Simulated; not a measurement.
The structure below was handed to an optimiser as a first guess. Al(Me)3(NH3) (intended: bonds 3 Al–C, 1 Al–N, 9 C–H, 3 H–N), reference geometry (rough xTB geometry).

```xyz
17

Al    -0.2361     0.1127     0.1939
C      0.0723     2.0734    -0.1148
H      0.8861     2.3251    -0.8027
H      0.3025     2.5971     0.8184
H     -0.8169     2.5694    -0.5158
C      0.4297    -0.6924     1.9089
H      0.9161     0.0430     2.5590
H      1.1455    -1.5147     1.7979
H     -0.3967    -1.1023     2.4985
C     -1.8032    -0.7589    -0.7093
H     -2.5827    -0.0288    -0.9510
H     -2.2870    -1.5011    -0.0659
H     -1.5837    -1.2778    -1.6478
N      1.2980    -0.6221    -1.0841
H      1.3840    -1.6297    -0.9970
H      2.1860    -0.1969    -0.8372
H      1.0861    -0.3963    -2.0509
```
Charge 0, spin multiplicity 1.

The numbers are results of PBE0/def2-TZVP, restricted as run, not measurements.

After 26 energy evaluations the energy has fallen by 2.91 kcal/mol and the intended bonds are there. The end point (C3v): minimum.

Final geometry:
```xyz
17

Al    -0.1889     0.0944     0.1617
C      0.0371     2.0401    -0.1469
H      1.0306     2.4084     0.1354
H     -0.6802     2.6140     0.4509
H     -0.1340     2.3333    -1.1895
C      0.4521    -0.6256     1.8946
H      1.4462    -0.2560     2.1729
H      0.4948    -1.7211     1.9161
H     -0.2195    -0.3322     2.7095
C     -1.7857    -0.7667    -0.6387
H     -2.6930    -0.4886    -0.0901
H     -1.7411    -1.8620    -0.6159
H     -1.9581    -0.4700    -1.6802
N      1.2906    -0.6449    -1.1038
H      1.3205    -1.6589    -1.0761
H      2.2063    -0.2995    -0.8352
H      1.1223    -0.3650    -2.0646
```

Bonds are judged by distance (1.2 times the sum of covalent radii, 1.32 for bridging hydrogen, 1.5 where pieces are held stiffly; atoms across a flat four-ring of two O, N, S or halogen bridges, and doubly bridged s-block atoms, are not joined).
